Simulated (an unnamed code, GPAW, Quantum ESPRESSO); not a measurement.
# Photoemission of the MXene Zr3N2 with S ends, part 4 of 8

What would XPS and angle-resolved spectra of the MXene Zr3N2 with S ends look like?

unnamed code, Quantum ESPRESSO 7.5 and GPAW 26.7.0; DFT, PBE, plane-wave PAW, default files, scalar-relativistic (the session's first sound run).

So far, work function, upper face (eV): step 2 (relaxing the atoms) 5.70; step 3 (bands by layer) 5.70.

## 4. The same cell in Quantum ESPRESSO

This step: DFT, PBE, plane waves, ultrasoft GBRV pseudopotentials, scalar-relativistic (Quantum ESPRESSO 7.5).

The main run's cell is run in Quantum ESPRESSO, with other potentials, to see which digits hang on the program.

File scf.in:

```
&control
  calculation = 'scf'
  prefix = 'pes'
  outdir = './tmp'
  pseudo_dir = './pp'
  tprnfor = .true.
/
&system
  ibrav = 0
  nat = 7
  ntyp = 3
  ecutwfc = 40.0
  ecutrho = 200.0
  occupations = 'smearing'
  nbnd = 37
  smearing = 'fd'
  degauss = 0.00367
/
&electrons
  conv_thr = 4.2e-08
  mixing_beta = 0.3
  electron_maxstep = 120
  mixing_mode = 'local-TF'
/
ATOMIC_SPECIES
S 32.0600 s_pbe_v1.4.uspp.F.UPF
Zr 91.2240 zr_pbe_v1.uspp.F.UPF
N 14.0070 n_pbe_v1.2.uspp.F.UPF
CELL_PARAMETERS angstrom
 3.392334084 0.000000000 0.000000000
 -1.696167042 2.937847495 -0.000000000
 0.000000000 0.000000000 22.800000000
ATOMIC_POSITIONS crystal
S 0.666666667 0.333333333 0.682395659
Zr 0.333333333 0.666666667 0.612446521
N 0.000000000 -0.000000000 0.557537846
Zr 0.666666667 0.333333333 0.500000000
N 0.333333333 0.666666667 0.442462154
Zr 0.000000000 -0.000000000 0.387553480
S 0.666666667 0.333333333 0.317604341
K_POINTS automatic
12 12 1 0 0 0
```

The run is started by

```bash
$ OMP_NUM_THREADS=1 mpirun -n 8 pw.x -nk 8 -in scf.in > scf.out
```

Log:

```text
Program PWSCF v.7.5 starts

     This program is part of the open-source Quantum ESPRESSO suite
     for quantum simulation of materials; please cite
         "P. Giannozzi et al., J. Phys.:Condens. Matter 21 395502 (2009);
         "P. Giannozzi et al., J. Phys.:Condens. Matter 29 465901 (2017);
         "P. Giannozzi et al., J. Chem. Phys. 152 154105 (2020);
          URL
     in publications or presentations arising from this work. More details at

     Parallel version (MPI & OpenMP), running on       8 processor cores
     Number of MPI processes:                 8
     Threads/MPI process:                     1

     MPI processes distributed on     1 nodes
     7444 MiB available memory on the printing compute node when the environment starts

     Current dimensions of program PWSCF are:
     Max number of different atomic species (ntypx) = 10
     Max number of k-points (npk) =  40000
     Max angular momentum in pseudopotentials (lmaxx) =  4
     Message from routine setup:
     using ibrav=0 with symmetry is DISCOURAGED, use correct ibrav instead

     K-points division:     npool     =       8
     Subspace diagonalization in iterative solution of the eigenvalue problem:
     a serial algorithm will be used

     G-vector sticks info
     --------------------
     sticks:   dense  smooth     PW     G-vecs:    dense   smooth      PW
     Sum         571     451    139                73207    52331    8753

     Using Slab Decomposition

     bravais-lattice index     =            0
     lattice parameter (alat)  =       6.4106  a.u.
     unit-cell volume          =    1533.4136 (a.u.)^3
     number of atoms/cell      =            7
     number of atomic types    =            3
     number of electrons       =        58.00
     number of Kohn-Sham states=           37
     kinetic-energy cutoff     =      40.0000  Ry
     charge density cutoff     =     200.0000  Ry
     scf convergence threshold =      4.2E-08
     mixing beta               =       0.3000
     number of iterations used =            8  local-TF  mixing
     Exchange-correlation= SLA  PW   PBE  PBE
                           (   1   4   3   4   0   0   0)

     celldm(1)=   6.410582  celldm(2)=   0.000000  celldm(3)=   0.000000
     celldm(4)=   0.000000  celldm(5)=   0.000000  celldm(6)=   0.000000

     crystal axes: (cart. coord. in units of alat)
               a(1) = (   1.000000   0.000000   0.000000 )
               a(2) = (  -0.500000   0.866025  -0.000000 )
               a(3) = (   0.000000   0.000000   6.721036 )

     reciprocal axes: (cart. coord. in units 2 pi/alat)
               b(1) = (  1.000000  0.577350 -0.000000 )
               b(2) = (  0.000000  1.154701  0.000000 )
               b(3) = ( -0.000000  0.000000  0.148787 )

     PseudoPot. # 1 for S  read from file:
     ./pp/s_pbe_v1.4.uspp.F.UPF
     Pseudo is Ultrasoft + core correction, Zval =  6.0
     Generated by new atomic code, or converted to UPF format
     Using radial grid of  907 points,  6 beta functions with:
                l(1) =   0
                l(2) =   0
                l(3) =   1
                l(4) =   1
                l(5) =   2
                l(6) =   2
     Q(r) pseudized with  8 coefficients,  rinner =    1.300   1.300   1.300
                                                       1.300   1.300

     PseudoPot. # 2 for Zr read from file:
     ./pp/zr_pbe_v1.uspp.F.UPF
     Pseudo is Ultrasoft + core correction, Zval = 12.0
     Generated by new atomic code, or converted to UPF format
     Using radial grid of  887 points,  6 beta functions with:
                l(1) =   0
                l(2) =   0
                l(3) =   1
                l(4) =   1
                l(5) =   2
                l(6) =   2
     Q(r) pseudized with  6 coefficients,  rinner =    1.200   1.200   1.200
                                                       1.200   1.200

     PseudoPot. # 3 for N  read from file:
     ./pp/n_pbe_v1.2.uspp.F.UPF
     Pseudo is Ultrasoft + core correction, Zval =  5.0
     Generated by new atomic code, or converted to UPF format
     Using radial grid of  729 points,  4 beta functions with:
                l(1) =   0
                l(2) =   0
                l(3) =   1
                l(4) =   1
     Q(r) pseudized with  8 coefficients,  rinner =    0.900   0.900   0.900

     atomic species   valence    mass     pseudopotential
     S                 6.00    32.06000     S ( 1.00)
     Zr               12.00    91.22400     Zr( 1.00)
     N                 5.00    14.00700     N ( 1.00)

     12 Sym. Ops., with inversion, found ( 6 have fractional translation)

   Cartesian axes

     site n.     atom                  positions (alat units)
         1        S      tau(   1) = (   0.5000000   0.2886751   4.5864059  )
         2        Zr     tau(   2) = (  -0.0000000   0.5773503   4.1162752  )
         3        N      tau(   3) = (   0.0000000   0.0000000   3.7472320  )
         4        Zr     tau(   4) = (   0.5000000   0.2886751   3.3605181  )
         5        N      tau(   5) = (  -0.0000000   0.5773503   2.9738041  )
         6        Zr     tau(   6) = (   0.0000000   0.0000000   2.6047609  )
         7        S      tau(   7) = (   0.5000000   0.2886751   2.1346303  )

     number of k points=    19  Fermi-Dirac smearing, width (Ry)=  0.0037
                       cart. coord. in units 2pi/alat
        k(    1) = (   0.0000000   0.0000000   0.0000000), wk =   0.0138889
        k(    2) = (   0.0000000   0.0962250   0.0000000), wk =   0.0833333
        k(    3) = (   0.0000000   0.1924501   0.0000000), wk =   0.0833333
        k(    4) = (   0.0000000   0.2886751   0.0000000), wk =   0.0833333
        k(    5) = (   0.0000000   0.3849002   0.0000000), wk =   0.0833333
        k(    6) = (   0.0000000   0.4811252   0.0000000), wk =   0.0833333
        k(    7) = (   0.0000000  -0.5773503   0.0000000), wk =   0.0416667
        k(    8) = (   0.0833333   0.1443376   0.0000000), wk =   0.0833333
        k(    9) = (   0.0833333   0.2405626   0.0000000), wk =   0.1666667
        k(   10) = (   0.0833333   0.3367877   0.0000000), wk =   0.1666667
        k(   11) = (   0.0833333   0.4330127   0.0000000), wk =   0.1666667
        k(   12) = (   0.0833333   0.5292377   0.0000000), wk =   0.1666667
        k(   13) = (   0.1666667   0.2886751   0.0000000), wk =   0.0833333
        k(   14) = (   0.1666667   0.3849002   0.0000000), wk =   0.1666667
        k(   15) = (   0.1666667   0.4811252   0.0000000), wk =   0.1666667
        k(   16) = (   0.1666667   0.5773503   0.0000000), wk =   0.0833333
[...]

     total energy              =    -386.75825276 Ry
     estimated scf accuracy    <       0.00000698 Ry

     iteration # 15     ecut=    40.00 Ry     beta= 0.30
     Davidson diagonalization with overlap
     ethr =  1.20E-08,  avg # of iterations =  5.2

     negative rho (up, down):  1.858E-01 0.000E+00

     total energy              =    -386.75825162 Ry
     estimated scf accuracy    <       0.00004821 Ry

     iteration # 16     ecut=    40.00 Ry     beta= 0.30
     Davidson diagonalization with overlap
     ethr =  1.20E-08,  avg # of iterations =  3.9

     negative rho (up, down):  1.858E-01 0.000E+00

     total energy              =    -386.75825773 Ry
     estimated scf accuracy    <       0.00000277 Ry

     iteration # 17     ecut=    40.00 Ry     beta= 0.30
     Davidson diagonalization with overlap
     ethr =  4.77E-09,  avg # of iterations =  2.2

     negative rho (up, down):  1.858E-01 0.000E+00

     total energy              =    -386.75825749 Ry
     estimated scf accuracy    <       0.00000267 Ry

     iteration # 18     ecut=    40.00 Ry     beta= 0.30
     Davidson diagonalization with overlap
     ethr =  4.60E-09,  avg # of iterations =  2.0

     negative rho (up, down):  1.858E-01 0.000E+00

     total energy              =    -386.75825771 Ry
     estimated scf accuracy    <       0.00000017 Ry

     iteration # 19     ecut=    40.00 Ry     beta= 0.30
     Davidson diagonalization with overlap
     ethr =  2.90E-10,  avg # of iterations =  4.2

     negative rho (up, down):  1.858E-01 0.000E+00

     End of self-consistent calculation

          k = 0.0000 0.0000 0.0000 (  6603 PWs)   bands (ev):

   -46.3048 -46.0449 -46.0346 -24.7618 -24.2329 -24.1303 -24.1303 -23.9645
   -23.8940 -23.8940 -23.8855 -23.8855 -12.2046 -11.3185  -9.4722  -9.3950
    -3.3208  -1.9186  -1.9186  -1.7534  -0.7875  -0.7875   0.2143   1.1725
     1.8411   1.8411   2.3718   2.3718   3.1973   3.1973   3.6966   4.3576
     4.4654   4.4654   5.2608   5.8732   5.8732

          k = 0.0000 0.0962 0.0000 (  6579 PWs)   bands (ev):

   -46.3007 -46.0413 -46.0317 -24.7463 -24.2653 -24.1407 -24.1289 -23.9861
   -23.9260 -23.9083 -23.9021 -23.8912 -12.1265 -11.3119  -9.4376  -9.3830
    -3.2012  -2.1238  -1.8705  -1.4268  -1.0892  -0.7927   0.4337   0.7360
     1.7999   1.8225   1.8998   2.1067   3.0952   3.4835   3.7751   4.3765
     4.6302   4.6688   5.5065   5.7375   5.9482

          k = 0.0000 0.1925 0.0000 (  6591 PWs)   bands (ev):

   -46.2895 -46.0316 -46.0236 -24.7047 -24.3634 -24.1689 -24.1206 -24.0581
   -24.0271 -23.9322 -23.9242 -23.9070 -11.9232 -11.3145  -9.3363  -9.3190
    -2.8934  -2.2093  -1.7570  -1.5825  -1.0198  -0.8194   0.0541   0.4039
     1.1909   1.5966   1.6431   1.8268   2.5926   3.9066   3.9917   4.2831
     5.1454   5.1634   5.6483   6.0328   6.0335

          k = 0.0000 0.2887 0.0000 (  6585 PWs)   bands (ev):

   -46.2742 -46.0183 -46.0126 -24.6538 -24.5017 -24.2065 -24.1835 -24.1603
   -24.0757 -23.9548 -23.9543 -23.9287 -11.6927 -11.3407  -9.1723  -9.1632
    -2.6569  -2.1127  -1.8673  -1.6662  -0.9731  -0.8536  -0.3571  -0.1914
     0.8345   1.2408   1.4926   1.6664   2.1305   3.7549   4.4504   4.5598
     5.6509   5.6771   5.7019   6.3963   6.5099

          k = 0.0000 0.3849 0.0000 (  6561 PWs)   bands (ev):

[...]
5.6009   6.1091   6.1396   6.8095   6.9458

          k = 0.0000 0.4811 0.0000 (  6538 PWs)   bands (ev):

[...]
5.7046   6.5456   6.5707   6.8800   7.3045

          k = 0.0000-0.5774 0.0000 (  6510 PWs)   bands (ev):

[...]
5.9564   6.7253   6.7761   6.8739   7.4655

          k = 0.0833 0.1443 0.0000 (  6593 PWs)   bands (ev):

[...]
4.6175   5.1944   5.6878   5.7446   6.0632

          k = 0.0833 0.2406 0.0000 (  6590 PWs)   bands (ev):

[...]
5.0082   5.7333   5.8162   6.0801   6.4358

          k = 0.0833 0.3368 0.0000 (  6570 PWs)   bands (ev):

[...]
5.4956   5.7835   6.2980   6.6020   6.6566

          k = 0.0833 0.4330 0.0000 (  6554 PWs)   bands (ev):

[...]
5.8112   6.0020   6.5845   6.9209   7.1374

          k = 0.0833 0.5292 0.0000 (  6525 PWs)   bands (ev):

[...]
5.8898   6.4573   6.7168   7.0440   7.3488

          k = 0.1667 0.2887 0.0000 (  6573 PWs)   bands (ev):

[...]
5.6027   6.0463   6.2175   6.3635   6.6504

          k = 0.1667 0.3849 0.0000 (  6541 PWs)   bands (ev):

[...]
5.9866   6.0912   6.5801   6.7866   6.9239

          k = 0.1667 0.4811 0.0000 (  6518 PWs)   bands (ev):

[...]
5.8761   6.0277   6.7533   6.9963   7.3554

          k = 0.1667 0.5774 0.0000 (  6498 PWs)   bands (ev):

[...]
6.0006   6.2688   6.4999   7.1635   7.2773

          k = 0.2500 0.4330 0.0000 (  6526 PWs)   bands (ev):

[...]
5.8361   6.4975   6.5411   6.8847   7.1982

          k = 0.2500 0.5292 0.0000 (  6525 PWs)   bands (ev):

   -46.2376 -45.9867 -45.9864 -24.6709 -24.5590 -24.4974 -24.3283 -24.2225
   -24.1665 -24.1054 -24.0264 -24.0027 -11.4542 -11.2595  -8.6268  -8.6257
    -2.7255  -2.1090  -1.8212  -1.3950  -1.2436  -1.1795  -0.8285  -0.6919
     0.2124   0.2347   0.6197   0.6623   3.2558   4.1758   4.8510   5.1486
     5.6623   6.3868   6.4974   6.9314   7.2888

          k = 0.3333 0.5774 0.0000 (  6534 PWs)   bands (ev):

   -46.2355 -45.9849 -45.9849 -24.5976 -24.5976 -24.5364 -24.2686 -24.2505
   -24.2505 -24.0916 -24.0217 -24.0217 -11.3450 -11.3450  -8.5984  -8.5974
    -2.4836  -2.0814  -2.0814  -1.2880  -1.2231  -1.2231  -0.8293  -0.8293
     0.2583   0.2583   0.4587   0.4897   4.1051   4.1609   4.1609   5.2843
     5.7998   5.7998   6.7971   7.0080   7.0080

     the Fermi energy is     3.2660 ev

!    total energy              =    -386.75825770 Ry
     estimated scf accuracy    <       0.00000004 Ry
     smearing contrib. (-TS)   =      -0.00145546 Ry
     internal energy E=F+TS    =    -386.75680225 Ry

     The total energy is F=E-TS. E is the sum of the following terms:
     one-electron contribution =   -3137.90413589 Ry
     hartree contribution      =    1576.86916321 Ry
     xc contribution           =     -81.25869000 Ry
     ewald contribution        =    1255.53686043 Ry

     convergence has been achieved in  19 iterations

     negative rho (up, down):  1.858E-01 0.000E+00

     Forces acting on atoms (cartesian axes, Ry/au):

     atom    1 type  1   force =     0.00000000    0.00000000   -0.00009199
     atom    2 type  2   force =     0.00000000    0.00000000   -0.00011145
     atom    3 type  3   force =     0.00000000   -0.00000000   -0.00007791
     atom    4 type  2   force =     0.00000000    0.00000000    0.00000000
     atom    5 type  3   force =     0.00000000    0.00000000    0.00007791
     atom    6 type  2   force =    -0.00000000   -0.00000000    0.00011145
     atom    7 type  1   force =     0.00000000    0.00000000    0.00009199

     Total force =     0.000232     Total SCF correction =     0.000696
     SCF correction compared to forces is large: reduce conv_thr to get better values

     XML data file, charge density, pseudopotentials, collected wavefunctions

     Called by init_run:

     Called by electrons:

     Called by c_bands:

     Called by *egterg:

     Called by h_psi:

     General routines

     Parallel routines

=------------------------------------------------------------------------------=
   JOB DONE.
=------------------------------------------------------------------------------=
```

This step gave:

| Quantity | Value |
| --- | --- |
| free energy | -5262.1142 eV |
| Fermi energy | 3.266 eV |

## 5. Quantum ESPRESSO: planar potential

pp.x writes the bare plus Hartree potential and average.x takes its planar mean, whose flat part in the vacuum is the vacuum level.

File pp.in:

```
&inputpp
  prefix = 'pes'
  outdir = './tmp'
  filplot = 'v.dat'
  plot_num = 11
/
```

File average.in:

```
1
v.dat
1.0
400
3
3.779
```

The run is started by

```bash
$ OMP_NUM_THREADS=1 pp.x -in pp.in > pp.out
$ OMP_NUM_THREADS=1 average.x < average.in > average.out
```

Log:

```text
[banner, memory and clock lines left out]
Program POST-PROC v.7.5 starts

          URL

     ./tmp/pes.save/

     IMPORTANT: XC functional enforced from input :
     Exchange-correlation= PBE
                           (   1   4   3   4   0   0   0)
     Any further DFT definition will be discarded
     Please, verify this is what you really want

     G-vector sticks info

     negative rho (up, down):  1.858E-01 0.000E+00

     Calling punch_plot, plot_num =  11
     Writing data to file  v.dat
     Message from routine chdens:
     namelist plot not found or invalid, exiting
```

This step gave:

```
work function, upper face : 5.705 eV
work function, lower face : 5.705 eV
```

The planar mean, electrostatic potential oscillates, so the rows of the table below give means over windows of 1 Å about each position, cut where the curve ends. Its maxima inside the range that stand out by 2 % of the span (Å: eV): 7.9: -5.32, 9.7: -7.41, 10.5: -6.58, 12.3: -6.58, 13.1: -7.41, 14.9: -5.32. Its minima: 7.3: -11.2, 8.8: -24.6, 10.1: -9.74, 11.4: -24.8, 12.7: -9.74, 14.0: -24.6, 15.5: -11.2.

From the Fermi level. The planar mean, electrostatic potential by z; means over each step:

z (Å), planar mean, electrostatic potential (eV) and a bar from the least value:
```
        0        5.7 ##############################
        1        5.7 ##############################
        2        5.7 ##############################
        3        5.7 ##############################
        4        5.7 ##############################
        5        5.7 ##############################
        6        4.4 #############################
        7       -6.9 ###############
        8       -8.9 #############
        9      -19.5 #
       10       -8.4 ##############
       11      -16.1 #####
       12      -12.7 #########
       13       -9.2 #############
       14      -20.1 
       15       -8.0 ##############
       16       -4.3 ##################
       17        5.0 #############################
       18        5.7 ##############################
       19        5.7 ##############################
       20        5.7 ##############################
       21        5.7 ##############################
       22        5.7 ##############################
```

(Part 4 of 8 ends here.)

[Logs are printed without paths, hosts, clocks, repeated set-up lines and the standing remarks that a program may print on its own settings, such as how far it seeks lower states.]

[Hosts, paths, dates, database ids (printed as entryN), source tags and the programs' standing remarks are cut or masked in the printed files.]

[Maps of the electrostatic potential energy from the unnamed code leave out the sawtooth potential of an applied field or a dipole correction, so their vacuum need not be flat; work functions include it.]
